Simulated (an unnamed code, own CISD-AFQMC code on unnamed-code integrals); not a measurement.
CFNSi, SMILES `N#C[Si]F` (lower singlet) (charge 0, multiplicity 1). This singlet lies 2.01 eV below the relaxed triplet at the level B3LYP/cc-pVTZ // PBE0-D3(BJ)/def2-TZVP (unnamed code).

Cartesian coordinates (Å):
```xyz
4

N     -1.9188    -0.1708     0.1916
C     -0.7947     0.0544     0.0471
Si     0.9565     0.7362    -0.2639
F      1.7570    -0.6198     0.0252
```
Charge 0, multiplicity 1.

Frozen-core correlation energies in cc-pVDZ at a geometry from PBE0-D3(BJ)/def2-TZVP, on an HF energy of -480.70554 Ha (<S^2> = 0.00, restricted and unstable towards unrestricted orbitals). Wave-function levels are from the unnamed code, the walk from an own CISD-AFQMC code on the unnamed code integrals (time step 0.005/Ha, trial state from CCSD amplitudes, largest double 0.10).

```json
[
 {"level": "MP2", "correlation energy (mHa)": "-535.7"},
 {"level": "CCSD", "correlation energy (mHa)": "-552.9"},
 {"level": "CCSD(T)", "correlation energy (mHa)": "-571.9"},
 {"level": "CCSDT(Q)", "correlation energy (mHa)": "-574.8"}
]
```

Task: What correlation energy does phaseless AFQMC give, and where does it lie among these levels?

Result: -574.1 ± 0.4 mHa (one standard error). AFQMC minus each level: MP2 -38.5 mHa, CCSD -21.2 mHa, CCSD(T) -2.2 mHa, CCSDT(Q) +0.7 mHa.
